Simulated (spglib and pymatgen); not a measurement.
Simulated powder pattern, Fe Kα, λ = 1.93735 Å (kinematic, ideal powder, no thermal factors, no anomalous dispersion; the 14 strongest lines at most, above 1 %, up to 2θ = 90°):

```tsv
2θ (°)	I/Imax (%)
14.80	8.5
40.52	36
41.20	100
45.45	13
45.67	30
49.24	12
53.18	26
53.53	46
55.17	35
64.48	9.4
68.76	8.5
70.65	23
80.47	10
86.81	9.7
```

Task: Pick the candidate that matches the pattern.
(A) TbMg, Pm-3m (No. 221), a = b = c = 3.7989 Å, α = β = γ = 90.00°
(B) TbTe, Fm-3m (No. 225), a = b = c = 6.1658 Å, α = β = γ = 90.00°
(C) TbSe, Fm-3m (No. 225), a = b = c = 5.7673 Å, α = β = γ = 90.00°
(D) TbGa6, P4/nbm, origin choice 1 (No. 125), a = b = 5.9170 Å, c = 7.5230 Å, α = β = γ = 90.00°

Result: D, TbGa6, P4/nbm, origin choice 1 (No. 125), a = b = 5.9170 Å, c = 7.5230 Å, α = β = γ = 90.00°

Other candidates: TbTe, DFT-relaxed, Materials Project mp-1176; TbSe, DFT-relaxed, Materials Project mp-1561; TbMg, DFT-relaxed, Materials Project mp-1635.

The structure is the DFT-relaxed one (GGA, GGA+U or r2SCAN) of Materials Project entry mp-1104458. Worked out with spglib and pymatgen to 0.01 Å.
